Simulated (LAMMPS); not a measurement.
An MD run on a symmetric tilt boundary about [1-10] in ZnSe (zinc blende), boundary plane (332).

Computed with classical MD, pair style sw, file CdTeZnSeHgS0.sw (LAMMPS).

Σ11, energy 0.75 J/m² at 0 K; heated in steps, 60 ps sampled at each, free outer surfaces; steps at which the grains lost their order are left out.

```json
[
 {"T (K)": "900", "disordered width (Å)": "1.7", "disordered share in the grains": "0.00"},
 {"T (K)": "1260", "disordered width (Å)": "2.2", "disordered share in the grains": "0.00"},
 {"T (K)": "1440", "disordered width (Å)": "2.8", "disordered share in the grains": "0.01"},
 {"T (K)": "1620", "disordered width (Å)": "?", "disordered share in the grains": "0.02"},
 {"T (K)": "1746", "disordered width (Å)": "?", "disordered share in the grains": "0.03"}
]
```

Question: Fill in the missing entries.

Answer: 
- 1746, disordered width (Å): 3.9
- 1620, disordered width (Å): 3.1
